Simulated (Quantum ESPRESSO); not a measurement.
## E(M) of MnCo

Aim: the energy of MnCo as a function of the total spin moment of its primitive cell.

Program: Quantum ESPRESSO 7.5. Level of theory: PBE; plane waves with GBRV 1.5 PBE potentials, no spin-orbit coupling. Results are calculated unless marked as measured.

This is a report of a sequence of runs, with most program output left out.

### Step 1. The structure

Symmetry: Pm-3m, No. 221, cubic system. The conventional cell has a = 2.854 Å, b = 2.854 Å, c = 2.854 Å, α = 90.00°, β = 90.00°, γ = 90.00°. Nearest to Mn lie 8 Co at 2.47 Å. Nearest to Co lie 8 Mn at 2.47 Å. Farther neighbours are not listed.

The cell comes from Materials Project 2023-11-01, a database of computed structures, and need not be the stable phase.

### Step 2. The free run

The input, pw.in:

```
&CONTROL
  calculation = 'scf'
  prefix = 'pwscf'
  outdir = './tmp'
  pseudo_dir = './pseudo'
  disk_io = 'nowf'
  tprnfor = .true.
  tstress = .true.
/
&SYSTEM
  ibrav = 0
  celldm(1) = 8
  nat = 2
  ntyp = 2
  ecutwfc = 40
  ecutrho = 280
  nbnd = 26
  occupations = 'smearing'
  smearing = 'fd'
  degauss = 0.00367493
  nspin = 2
  starting_magnetization(1) = 0.2333
  starting_magnetization(2) = 0.1176
/
&ELECTRONS
  conv_thr = 4d-09
  electron_maxstep = 150
  mixing_beta = 0.3
/
ATOMIC_SPECIES
Mn     54.9380 mn_pbe_v1.5.uspp.F.UPF
Co     58.9332 co_pbe_v1.2.uspp.F.UPF
CELL_PARAMETERS alat
   0.6740653086540    0.0000000000000    0.0000000000000
   0.0000000000000    0.6740653086540    0.0000000000000
   0.0000000000000    0.0000000000000    0.6740653086540
ATOMIC_POSITIONS crystal
Mn      0.0000000000    0.0000000000    0.0000000000
Co      0.5000000000    0.5000000000    0.5000000000
K_POINTS automatic
10 10 10 0 0 0
```

Started as:

```sh
$ OMP_NUM_THREADS=1 mpirun -n 2 pw.x -nk 2 -in pw.in > pw.out
```

Wall time 24 s (2 MPI ranks of Arm Neoverse V1, shared host); peak memory 0.17 GiB.

Spin moment in the atom's sphere by atom:

| atom | spin moment in the atom's sphere (μB) |
| --- | --- |
| Mn1 | 2.76 |
| Co2 | 1.29 |

Read from the output:

* smearing term TS: 0.01307 eV
* pressure: -0.5566 GPa
* magnetization: 4.049 μB
* absolute magnetization: 4.219 μB
* final state: ferromagnetic

### Step 3. Moment fixed at 0 μB

The two spin channels are filled to separate Fermi energies, so that the total moment meets the target. Half of the up one less the down one is the slope dE/dM.

pw.in, as its differences from that of step 2:

```diff
@@ -21,4 +21,5 @@
   nspin = 2
-  starting_magnetization(1) = 0.2333
-  starting_magnetization(2) = 0.1176
+  starting_magnetization(1) = 0.0117
+  starting_magnetization(2) = 0.0059
+  tot_magnetization = 0
 /
```

Run time: 35 s. Hardware: 2 MPI ranks; peak memory 0.17 GiB.

This step gave:

| Quantity | Value |
| --- | --- |
| magnetization | 0 μB |
| absolute magnetization | 0 μB |
| half the difference of the two Fermi energies | 0 meV |
| largest moment | 0 μB |

### Step 4. Moment fixed at 0.911 μB

pw.in, as its differences from that of step 3:

```diff
@@ -21,5 +21,5 @@
   nspin = 2
-  starting_magnetization(1) = 0.0117
-  starting_magnetization(2) = 0.0059
-  tot_magnetization = 0
+  starting_magnetization(1) = 0.0386
+  starting_magnetization(2) = 0.0195
+  tot_magnetization = 0.911
 /
```

The job ended after 33 s (2 MPI ranks; peak memory 0.17 GiB; 66 s of CPU time).

Spin moment in the atom's sphere by atom:

| atom | spin moment in the atom's sphere (μB) |
| --- | --- |
| Mn1 | 0.970 |
| Co2 | -0.068 |

Numbers from this step:

```
magnetization                                 : 0.911 μB
absolute magnetization                        : 1.112 μB
half the difference of the two Fermi energies : -116 meV
```

### Step 5. Moment fixed at 1.822 μB

pw.in, as its differences from that of step 4:

```diff
@@ -16,3 +16,3 @@
   ecutrho = 280
-  nbnd = 26
+  nbnd = 27
   occupations = 'smearing'
@@ -21,5 +21,5 @@
   nspin = 2
-  starting_magnetization(1) = 0.0386
-  starting_magnetization(2) = 0.0195
-  tot_magnetization = 0.911
+  starting_magnetization(1) = 0.0773
+  starting_magnetization(2) = 0.039
+  tot_magnetization = 1.822
 /
```

Elapsed: 51 s, on 2 MPI ranks; peak memory 0.17 GiB.

Read from the output:

| Item | Value |
| --- | --- |
| magnetization | 1.822 μB |
| absolute magnetization | 2.109 μB |
| half the difference of the two Fermi energies | -230.1 meV |
| largest moment | 1.849 μB |

### Step 6. An input with a fault

As a test, an input with a fault in it is run.

The input, pw.in:

```
&CONTROL
  calculation = 'scf'
  prefix = 'pwscf'
  outdir = './tmp'
  pseudo_dir = './pseudo'
  disk_io = 'nowf'
  tprnfor = .true.
  tstress = .true.
/
&SYSTEM
  ibrav = 0
  nat = 2
  ntyp = 2
  ecutwfc = 40
  ecutrho = 280
  nbnd = 26
  occupations = 'smearing'
  smearing = 'fd'
  degauss = 0.00367493
  nspin = 2
  starting_magnetization(1) = 0.2333
  starting_magnetization(2) = 0.1176
/
&ELECTRONS
  conv_thr = 4d-09
  electron_maxstep = 75
  mixing_beta = 0.3
/
ATOMIC_SPECIES
Mn     54.9380 mn_pbe_v1.5.uspp.F.UPF
Co     58.9332 co_pbe_v1.2.uspp.F.UPF
CELL_PARAMETERS bohr
   2.8536000000    0.0000000000    0.0000000000
   0.0000000000    2.8536000000    0.0000000000
   0.0000000000    0.0000000000    2.8536000000
ATOMIC_POSITIONS crystal
Mn      0.0000000000    0.0000000000    0.0000000000
Co      0.5000000000    0.5000000000    0.5000000000
K_POINTS automatic
10 10 10 0 0 0
```

Wall time 3.6 s (2 MPI ranks); peak memory 0.1 GiB; 7 s of CPU time.

The run converged, but its input is faulty, so its numbers are not to be trusted.

The fault in the input: cell vectors in angstrom declared as bohr.

Side by side:

| quantity | this run | same start on sound input | difference |
| --- | --- | --- | --- |
| largest moment (μB) | 0 | 2.7551 | -2.76 |
| magnetization (μB) | 0 | 4.049 | -4.05 |
| absolute magnetization (μB) | 0 | 4.219 | -4.22 |

One result that differs is the largest moment, 0 μB against 2.76 μB.

### Step 7. All moments

The runs not shown differ in the target, the start and the number of states alone. The point at 4.05 μB is the free run, entered with slope zero.

The energy over the lowest by total spin moment:

| total spin moment (μB a cell) | energy over the lowest (meV a cell) |
| --- | --- |
| 0.00 | 913 |
| 0.91 | 865 |
| 1.82 | 705 |
| 2.73 | 405 |
| 3.64 | 100.0 |
| 4.05 | 0 |
| 4.55 | 94.2 |
| 5.47 | 479 |

dE/dM against total spin moment:

| total spin moment (μB a cell) | dE/dM (meV/μB) |
| --- | --- |
| 0.00 | -0.0249 |
| 0.91 | -116 |
| 1.82 | -230 |
| 2.73 | -284 |
| 3.64 | -359 |
| 4.05 | 0 |
| 4.55 | 261 |
| 5.47 | 741 |

Largest site moment against total spin moment:

| total spin moment (μB a cell) | largest site moment (μB) |
| --- | --- |
| 0.00 | 4.4e-4 |
| 0.91 | 0.969 |
| 1.82 | 1.85 |
| 2.73 | 1.55 |
| 3.64 | 2.48 |
| 4.05 | 2.76 |
| 4.55 | 2.91 |
| 5.47 | 3.28 |

### Step 8. Outcome

| Property | Result |
| --- | --- |
| moment of the free run | 4.05 μB a cell |
| energy at zero total moment | 913 meV a cell over the lowest |
| ΔE/ΔM² from the lowest point to 4.55 and to 3.64 μB | 368 and 609 meV/μB² |

What this shows: At zero total moment the site moments vanish, so the 913 meV a cell is the energy of forming them. The points show one minimum alone. All runs start parallel; opposed orders may lie lower.

[Logs and program files are shortened in this print: banners, set-up blocks, solver, clock and traceback lines can be left out without a mark of their own.]

[Logs are printed without paths, hosts, clocks, repeated set-up lines and the standing remarks that a program may print on its own settings, such as how far it seeks lower states.]

[Hosts, paths, dates, database ids (printed as entryN), source tags and the programs' standing remarks are cut or masked in the printed files.]

[Where a cell is said to come from a database of computed structures, the database is the Materials Project.]
